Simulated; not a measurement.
# S on Ni(100): change of the work function, part 4 of 4

How does S on the hollow site change the work function of Ni(100) as the layer fills?

Plane-wave DFT, PBE, built-in PAW.

So far, work function, upper face (eV): step 2 (the clean slab) 4.88; step 3 (37 atoms, coverage 0.111 ML, cell 3x3) 5.01; step 4 (17 atoms, coverage 0.25 ML, cell 2x2) 5.17.

### Step 5. Adsorbate added, k-mesh 6×6×1, coverage 0.5 ML

System of this step: Ni8S (S/Ni(100)). The cell holds 18 atoms: 16 Ni and 2 S. Cell: a = 4.978 Å, b = 4.978 Å, c = 24.806 Å, α = 90.0°, β = 90.0°, γ = 90.0°. Vacuum lies along c.

Another coverage, to see how the dipoles act on each other as their distance changes.

Contents of input.yaml:

```yaml
crystal:
  lattice:
    - [4.9780317396, 0.0, 0.0]
    - [0.0, 4.9780317396, 0.0]
    - [0.0, 0.0, 24.8059291211]
  atoms:
    - { symbol: Ni, position: [0.25, 0.25, 0.3628164846], spin: 0.76 }
    - { symbol: Ni, position: [0.0, 0.0, 0.4337672638], spin: 0.69 }
    - { symbol: Ni, position: [0.25, 0.25, 0.505610933], spin: 0.7 }
    - { symbol: Ni, position: [0.0, 0.0, 0.5738797985], spin: 0.76 }
    - { symbol: Ni, position: [0.25, 0.75, 0.3628164846], spin: 0.76 }
    - { symbol: Ni, position: [0.0, 0.5, 0.4337672638], spin: 0.69 }
    - { symbol: Ni, position: [0.25, 0.75, 0.505610933], spin: 0.7 }
    - { symbol: Ni, position: [0.0, 0.5, 0.5738797985], spin: 0.76 }
    - { symbol: Ni, position: [0.75, 0.25, 0.3628164846], spin: 0.76 }
    - { symbol: Ni, position: [0.5, 0.0, 0.4337672638], spin: 0.69 }
    - { symbol: Ni, position: [0.75, 0.25, 0.505610933], spin: 0.7 }
    - { symbol: Ni, position: [0.5, 0.0, 0.5738797985], spin: 0.76 }
    - { symbol: Ni, position: [0.75, 0.75, 0.3628164846], spin: 0.76 }
    - { symbol: Ni, position: [0.5, 0.5, 0.4337672638], spin: 0.69 }
    - { symbol: Ni, position: [0.75, 0.75, 0.505610933], spin: 0.7 }
    - { symbol: Ni, position: [0.5, 0.5, 0.5738797985], spin: 0.76 }
    - { symbol: S, position: [0.25, 0.25, 0.6371835154] }
    - { symbol: S, position: [0.75, 0.75, 0.6371835154] }
magnetization:
  spin_polarized: true
kpoints:
  mp_grid: { grid: [6, 6, 1] }
hamiltonian:
  xc: pbe
scf:
  occupations: { method: fermi_dirac, width: 0.1 }
  convergence: { dr2_threshold: 1.0e-08 }
efield:
  axis: 3
  dipole_correction: true
  ramp_position: 0.97
  ramp_width: 0.06
relax:
  f_tol: 0.02
  max_steps: 60
  constraints: [{ sites: [0, 1, 4, 5, 8, 9, 12, 13] }]
output:
  dos: { projected: true, e_range: [-8, 4] }
  write_potential: true
  write_density: true
  volumetric_format: npy
  elf: true
```

Launch:

```bash
$ dft run input.yaml --threads 4 --pin off --max-ram 16384MiB --backend cpu --events-out ev --progress --plain --runs-dir out
```

Numbers of over 12 decimals in the logs are rounded to 6 here.

The log of the run:

```text
[...]
Crystal: 18 atoms, lattice volume = 614.711 Å³
Basis set: ecut = 420 eV, 12071 PW (Γ), exchange–correlation on 72×72×360 points (8 copies of the dense FFT grid, shifted against one another)
Bands: 187, of which v1, the nominal top of the filled ones, is band 150 counted from 1 (149 counted from 0)
[...]
- { symbol: Ni, position: [0.750000, 0.750000, 0.362816] }
    - { symbol: Ni, position: [0.5, 0.5, 0.4337672638] }
    - { symbol: Ni, position: [0.750000, 0.750000, 0.504916] }
    - { symbol: Ni, position: [0.5, 0.5, 0.577638] }
    - { symbol: S, position: [0.25, 0.25, 0.629980] }
    - { symbol: S, position: [0.750000, 0.750000, 0.629980] }
[key lines of the parts left out:]
SCF converged after 15 iterations
Magnetization: 8.3872 μB (154.1936 up, 145.8064 down)
Free energy (F): -95237.935684 eV
Fermi energy:    2.314677 eV
Dipole field:    D = -0.007378 V/Å  (p = -0.025065 e·Å, saw-weighted, corrected)
Work function:   Φ+ = 5.1026 eV   Φ− = 4.9195 eV
```

Elapsed: 9.4 min, on 4 threads of Arm Neoverse V1, shared host; peak memory 3.7 GiB.

The steps of the relaxation:

```tsv
step	energy less that of the first step (eV)	largest force component (eV/Å)
1	0.0000	2.2350
2	-0.4472	1.5359
3	-0.7618	0.4948
4	-0.7832	0.0193
```

The run keeps the 16 symmetry operations that it works with, so distortions that break them were not tested.

The atoms that moved most (Å):

```tsv
atom	dx	dy	dz	length
S18	0.000	0.000	-0.179	0.179
S17	0.000	0.000	-0.179	0.179
Ni4	0.000	0.000	0.093	0.093
Ni8	0.000	0.000	0.093	0.093
Ni16	0.000	0.000	0.093	0.093
Ni12	0.000	0.000	0.093	0.093
Ni7	0.000	0.000	-0.034	0.034
Ni11	0.000	0.000	-0.034	0.034
```

The relaxed structure:

```cif
data_structure
_symmetry_space_group_name_H-M 'P 1'
_symmetry_Int_Tables_number 1
_cell_length_a 4.9780
_cell_length_b 4.9780
_cell_length_c 24.8059
_cell_angle_alpha 90.000
_cell_angle_beta 90.000
_cell_angle_gamma 90.000
_cell_volume 614.71
loop_
_atom_site_label
_atom_site_type_symbol
_atom_site_fract_x
_atom_site_fract_y
_atom_site_fract_z
_atom_site_occupancy
Ni1 Ni 0.25000 0.25000 0.36282 1
Ni2 Ni 0.00000 0.00000 0.43377 1
Ni3 Ni 0.25000 0.25000 0.50492 1
Ni4 Ni 0.00000 0.00000 0.57764 1
Ni5 Ni 0.25000 0.75000 0.36282 1
Ni6 Ni 0.00000 0.50000 0.43377 1
Ni7 Ni 0.25000 0.75000 0.50423 1
Ni8 Ni 0.00000 0.50000 0.57764 1
Ni9 Ni 0.75000 0.25000 0.36282 1
Ni10 Ni 0.50000 0.00000 0.43377 1
Ni11 Ni 0.75000 0.25000 0.50423 1
Ni12 Ni 0.50000 0.00000 0.57764 1
Ni13 Ni 0.75000 0.75000 0.36282 1
Ni14 Ni 0.50000 0.50000 0.43377 1
Ni15 Ni 0.75000 0.75000 0.50492 1
Ni16 Ni 0.50000 0.50000 0.57764 1
S17 S 0.25000 0.25000 0.62998 1
S18 S 0.75000 0.75000 0.62998 1
```

The density of states has structure finer than the step of the table below, so its rows give means over 0.25 eV, whole bins alone (the curve runs from -8 to 1.98 eV). Peaks (eV: height): total -2.260: 57.7, -2.170: 73.0, -1.650: 60.0, -1.530: 68.2, -1.200: 64.6, -0.960: 56.7, -0.630: 56.4; up -2.260: 34.0, -2.170: 51.1, -2.050: 41.1, -1.770: 32.1, -1.650: 33.9, -1.530: 33.0, -0.630: 43.3; down -2.440: 30.5, -1.590: 37.6, -1.530: 35.2, -1.200: 37.0, -0.960: 30.1, -0.150: 36.9, 0.180: 32.9.

The density of states by energy, zero at the Fermi level; means over each step; values in states/eV a cell:

```tsv
energy (eV)	total	up	down
-7.75	1.17	0.588	0.586
-7.50	1.13	0.571	0.563
-7.25	1.22	0.612	0.604
-7.00	1.37	0.689	0.679
-6.75	1.86	0.943	0.918
-6.50	3.89	1.99	1.91
-6.25	4.13	2.09	2.04
-6.00	6.02	3.15	2.87
-5.75	7.93	4.15	3.78
-5.50	3.89	2.13	1.76
-5.25	10.1	4.82	5.30
-5.00	4.29	2.81	1.48
-4.75	14.6	7.68	6.93
-4.50	15.3	7.79	7.49
-4.25	12.4	8.35	4.09
-4.00	15.0	8.37	6.61
-3.75	23.7	16.5	7.24
-3.50	20.0	12.7	7.31
-3.25	28.7	12.8	15.9
-3.00	28.8	15.4	13.4
-2.75	28.2	17.0	11.2
-2.50	34.5	17.9	16.6
-2.25	49.5	27.8	21.8
-2.00	33.9	20.4	13.5
-1.75	42.5	22.9	19.5
-1.50	48.6	23.7	24.9
-1.25	48.7	24.6	24.0
-1.00	47.9	26.3	21.7
-0.75	46.6	27.3	19.4
-0.50	39.7	16.4	23.4
-0.25	31.7	7.41	24.3
0.00	24.1	4.19	19.9
0.25	25.9	5.83	20.1
0.50	10.7	2.52	8.16
0.75	8.71	4.24	4.47
1.00	7.28	3.24	4.04
1.25	6.28	3.66	2.62
1.50	6.30	2.09	4.21
1.75	3.44	1.09	2.35
```

The relaxation took 4 steps and lowered the energy by 0.78 eV; the largest force on the free atoms ends at 0.019 eV/Å.

The covered face has 5.10 eV, +0.22 eV against the clean one; the bare back face has moved by +0.04 eV, a measure of how thin the slab is.

### Step 6. Adsorbate added, k-mesh 12×12×1, coverage 1 ML

System of this step: Ni4S (S/Ni(100)). The cell holds 5 atoms: 4 Ni and 1 S. Its edges and angles: a = 2.489 Å, b = 2.489 Å, c = 24.806 Å, α = 90.0°, β = 90.0°, γ = 90.0°. Vacuum lies along c.

Another coverage, to see how the dipoles act on each other as their distance changes.

input.yaml, the sections that differ from step 5:

```yaml
crystal:
  lattice:
    - [2.4890158698, 0.0, 0.0]
    - [0.0, 2.4890158698, 0.0]
    - [0.0, 0.0, 24.8059291211]
  atoms:
    - { symbol: Ni, position: [0.5, 0.5, 0.3628164846], spin: 0.76 }
    - { symbol: Ni, position: [0.0, 0.0, 0.4337672638], spin: 0.69 }
    - { symbol: Ni, position: [0.5, 0.5, 0.505610933], spin: 0.7 }
    - { symbol: Ni, position: [0.0, 0.0, 0.5738797985], spin: 0.76 }
    - { symbol: S, position: [0.5, 0.5, 0.6371835154] }
kpoints:
  mp_grid: { grid: [12, 12, 1] }
relax:
  f_tol: 0.02
  max_steps: 60
  constraints: [{ sites: [0, 1] }]
output:
  write_potential: true
  write_density: true
  volumetric_format: npy
# magnetization, hamiltonian, scf, efield: as in step 5
```

The log of the run:

```text
[...]
Crystal: 5 atoms, lattice volume = 153.678 Å³
Basis set: ecut = 420 eV, 2963 PW (Γ), exchange–correlation on 36×36×360 points (8 copies of the dense FFT grid, shifted against one another)
Bands: 49, of which v1, the nominal top of the filled ones, is band 39 counted from 1 (38 counted from 0)
[...]
F+E_penalty+E_count = -24259.57907896 eV   max|allowed force component| = 1.213e-4 eV/Å
  atoms:
    - { symbol: Ni, position: [0.5, 0.5, 0.362816] }
    - { symbol: Ni, position: [0.0, 0.0, 0.4337672638] }
    - { symbol: Ni, position: [0.5, 0.5, 0.504605] }
    - { symbol: Ni, position: [0, 0.0, 0.579059] }
    - { symbol: S, position: [0.5, 0.5, 0.642842] }
[key lines of the parts left out:]
SCF converged after 10 iterations
Magnetization: 2.1606 μB (40.0803 up, 37.9197 down)
Free energy (F): -24259.579079 eV
Fermi energy:    3.329240 eV
Dipole field:    D = 0.020180 V/Å  (p = 0.017139 e·Å, saw-weighted, corrected)
Work function:   Φ+ = 4.4245 eV   Φ− = 4.9251 eV
```

Wall time 86 s (4 threads); peak memory 0.68 GiB; 5.6 min of CPU time.

Step by step:

```tsv
step	energy less that of the first step (eV)	largest force component (eV/Å)
1	0.0000	0.9609
2	-0.0414	0.5778
3	-0.0654	0.1194
4	-0.0664	0.0243
5	-0.0664	0.0001
```

The run keeps the 8 symmetry operations that it works with, so distortions that break them were not tested.

The atoms that moved most (Å):

```tsv
atom	dx	dy	dz	length
S5	0.000	0.000	0.140	0.140
Ni4	0.000	0.000	0.128	0.128
Ni3	0.000	0.000	-0.025	0.025
```

The relaxed structure:

```
Ni S
1.0
     2.48902    0.00000    0.00000
     0.00000    2.48902    0.00000
     0.00000    0.00000   24.80593
Ni S
4 1
Cartesian
  1.2445 1.2445 9.0000
  0.0000 0.0000 10.7600
  1.2445 1.2445 12.5172
  0.0000 0.0000 14.3641
  1.2445 1.2445 15.9463
```

The relaxation took 5 steps and lowered the energy by 0.066 eV; the largest force on the free atoms ends at 1.2e-4 eV/Å.

The covered face has 4.42 eV, -0.46 eV against the clean one; the bare back face has moved by +0.04 eV, a measure of how thin the slab is.

### Step 7. Work function against coverage

This step: plane-wave DFT, PBE, built-in PAW; work function against coverage.

The runs are now put side by side.

Numbers from this step:

```yaml
work_function_of_the_clean_face: 4.883 eV
largest_change_of_the_work_function: -0.4583 eV
```

The work function of the covered face by coverage:

```tsv
coverage (adsorbates/nm²)	work function of the covered face (eV)
0.00	4.88
1.79	5.01
4.04	5.17
8.07	5.10
16.14	4.42
```

The dipole per adsorbate comes from the change of the cell's dipole. Coverage, by row:

```tsv
coverage (1/nm²)	coverage (ML)	work function (eV)	change (eV)	dipole per adsorbate, positive end outwards (debye)	mean height of the added atoms over the highest substrate atom (Å)
1.793	0.1111	5.014	0.1314	-0.196	1.26
4.035	0.25	5.168	0.2853	-0.182	1.277
8.071	0.5	5.103	0.2198	-0.06	1.298
16.14	1	4.425	-0.4583	0.082	1.582
```

### Step 8. Summary of results

```json
{
  "work function of the clean face": "4.88 eV",
  "work function at 0.11 ML": "5.01 eV",
  "work function at 0.25 ML": "5.17 eV",
  "work function at 0.5 ML": "5.10 eV",
  "work function at 1 ML": "4.42 eV",
  "dipole per adsorbate at 0.11 ML, positive end outwards": "-0.20 D"
}
```

In words: At the lowest coverage S changes the work function of Ni(100) by under 0.15 eV, within the error of so thin a slab; the largest change, -0.46 eV, comes at higher coverage. At the highest coverage the adsorbates are pressed to about 2.5 Å, closer than unbonded atoms of this kind usually come, so a real layer may not reach it. The slab has 4 layers, at the tabulated experimental lattice constant, one starting site was run, and quantum-size effects of a slab this thin can reach one or two tenths of an eV. The magnetic order is the one reached from the typed start; other orders were not compared.

[Logs are printed without paths, hosts, clocks, repeated set-up lines and the standing remarks that a program may print on its own settings, such as how far it seeks lower states.]

[Hosts, paths, dates, database ids (printed as entryN), source tags and the programs' standing remarks are cut or masked in the printed files.]

[Maps of the electrostatic potential energy from the program leave out the sawtooth potential of an applied field or a dipole correction, so their vacuum need not be flat; planar profiles and work functions include it.]
